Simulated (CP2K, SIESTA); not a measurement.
A CP2K input for a self-consistent single point of MgGa3 (P-6m2, 4 atoms in the cell) (DFT PBEsol, GPW, DZVP-MOLOPT-SR-GTH basis, GTH-PBE potentials (GTH_POTENTIALS)):

```
&GLOBAL
  PROJECT bulk
  RUN_TYPE ENERGY_FORCE
  PRINT_LEVEL LOW
&END GLOBAL
&FORCE_EVAL
  METHOD Quickstep
  STRESS_TENSOR ANALYTICAL
  &DFT
    BASIS_SET_FILE_NAME BASIS_MOLOPT
    POTENTIAL_FILE_NAME GTH_POTENTIALS
    &QS
      METHOD GPW
      EPS_DEFAULT 1E-10
    &END QS
    &MGRID
      CUTOFF 1000
      REL_CUTOFF 40
      NGRIDS 5
    &END MGRID
    &SCF
      SCF_GUESS ATOMIC
      EPS_SCF 1E-6
      MAX_SCF 100
      ADDED_MOS 9
      &DIAGONALIZATION
        ALGORITHM STANDARD
      &END DIAGONALIZATION
      &MIXING
        METHOD BROYDEN_MIXING
        ALPHA 0.2
        NBUFFER 12
      &END MIXING
      &SMEAR ON
        METHOD GAUSSIAN
        SIGMA [eV] 0.1
      &END SMEAR
    &END SCF
    &KPOINTS
      SCHEME MONKHORST-PACK 8 8 3
      GAMMA_CENTERED T
    &END KPOINTS
    &XC
      &XC_FUNCTIONAL
        &PBE
          PARAMETRIZATION PBESOL
        &END PBE
      &END XC_FUNCTIONAL
    &END XC
    &PRINT
      &MO
        EIGENVALUES T
        OCCUPATION_NUMBERS T
        NDIGITS 8
        FILENAME mo
        &EACH
          QS_SCF 0
        &END EACH
        ADD_LAST NUMERIC
      &END MO
      &MULLIKEN OFF
      &END MULLIKEN
    &END PRINT
  &END DFT
  &SUBSYS
    &CELL
      A 3.21228000 0.00000000 0.00000000
      B -1.60614000 2.78191600 0.00000000
      C 0.00000000 0.00000000 8.86410000
      PERIODIC XYZ
    &END CELL
    &COORD
      Mg       0.00000000     0.00000000     4.43205000
      Ga       0.00000000     0.00000000     0.00000000
      Ga       1.60614161     0.92730441     6.70888273
      Ga       1.60614161     0.92730441     2.15521727
    &END COORD
    &KIND Mg
      BASIS_SET DZVP-MOLOPT-SR-GTH-q10
      POTENTIAL GTH-PBE-q10
    &END KIND
    &KIND Ga
      BASIS_SET DZVP-MOLOPT-SR-GTH-q13
      POTENTIAL GTH-PBE-q13
    &END KIND
  &END SUBSYS
  &PRINT
    &FORCES ON
    &END FORCES
    &STRESS_TENSOR ON
    &END STRESS_TENSOR
  &END PRINT
&END FORCE_EVAL
```

Question: Give the SIESTA input for the same structure, mesh, smearing and functional.

Answer: One input that does it (others would too):

```
# files in the folder: Mg.psml Ga.psml (PseudoDojo PBEsol standard)
SystemName  MgGa3
SystemLabel mgga3

NumberOfAtoms                4
NumberOfSpecies              2
%block ChemicalSpeciesLabel
  1 12 Mg
  2 31 Ga
%endblock ChemicalSpeciesLabel
LatticeConstant              1.0 Ang
%block LatticeVectors
     3.212280000    0.000000000    0.000000000
    -1.606140000    2.781916000    0.000000000
     0.000000000    0.000000000    8.864100000
%endblock LatticeVectors
AtomicCoordinatesFormat      Ang
%block AtomicCoordinatesAndAtomicSpecies
     0.000000000    0.000000000    4.432050000  1
     0.000000000    0.000000000    0.000000000  2
     1.606141606    0.927304406    6.708882726  2
     1.606141606    0.927304406    2.155217274  2
%endblock AtomicCoordinatesAndAtomicSpecies

XC.functional                GGA
XC.authors                   PBEsol
PAO.BasisSize                DZP
PAO.EnergyShift              0.01 Ry
MeshCutoff                   400 Ry
%block kgrid.MonkhorstPack
    8   0   0  0.0
    0   8   0  0.0
    0   0   3  0.0
%endblock kgrid.MonkhorstPack
OccupationFunction           MP
OccupationMPOrder            0
ElectronicTemperature        0.1 eV

MaxSCFIterations             150
SCF.Mixer.Method             Pulay
SCF.Mixer.Weight             0.2
SCF.Mixer.History            6
SCF.DM.Tolerance             1.0E-05
Diag.ParallelOverK           true
WriteForces                  true
Charge.Mulliken              end
```

Basis settings and potentials, where a program has them, do not carry over. This input uses DFT, GGA PBEsol, numerical atomic orbitals DZP, PseudoDojo PBEsol standard norm-conserving potentials (rewritten from UPF to PSML).

The starting cell comes from a database of computed structures (which also holds hypothetical and non-ambient phases and stackings), without a prior relaxation at this level.
